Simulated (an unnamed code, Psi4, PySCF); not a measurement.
cyanogen (C2N2), singlet, at a GFN2-xTB geometry. Base run: B3LYP/cc-pVDZ in PySCF.

Input for PySCF:
```python
from pyscf import gto, scf, dft

mol = gto.Mole()
mol.atom = '''
    N    -0.00000000   -0.00000000   -1.83510915
    C    -0.00000000   -0.00000000   -0.68909940
    C     0.00000000    0.00000000    0.68909940
    N     0.00000000    0.00000000    1.83510915
'''
mol.basis = 'cc-pvdz'
mol.verbose = 4
mol.build()

mf = dft.RKS(mol)
mf.xc = 'b3lyp'
mf.kernel()
```

The same geometry, method and basis name were run in the unnamed code and Psi4 and PySCF, at each program's defaults and at the settings that a row names. The base is PySCF at its defaults. Differences at the defaults can come from grids, fitting, cores and function types together.

| code and settings | ΔE vs base (µEh) | basis functions | E (Eh) | SCF cycles |
|---|---|---|---|---|
| PySCF, defaults (exact integrals, its default grid, spherical functions) | 0.0 | 56 | -185.66702 | 8 |
| Psi4, defaults (density fitting with its default set, its default grid, spherical functions) | 33.6 | 56 | -185.66699 | 7 |
| unnamed code, defaults (factorised integrals, its default grid, spherical functions) | -0.6 | 56 | -185.66702 | - |
| PySCF, density fitting with def2-universal-jkfit | -11.5 | 56 | -185.66703 | 8 |
| PySCF, fine grid | -0.5 | 56 | -185.66702 | 8 |
| Psi4, exact integrals, spherical functions, fine grid | -0.5 | 56 | -185.66702 | 9 |
| unnamed code, high accuracy | -0.4 | 56 | -185.66702 | - |
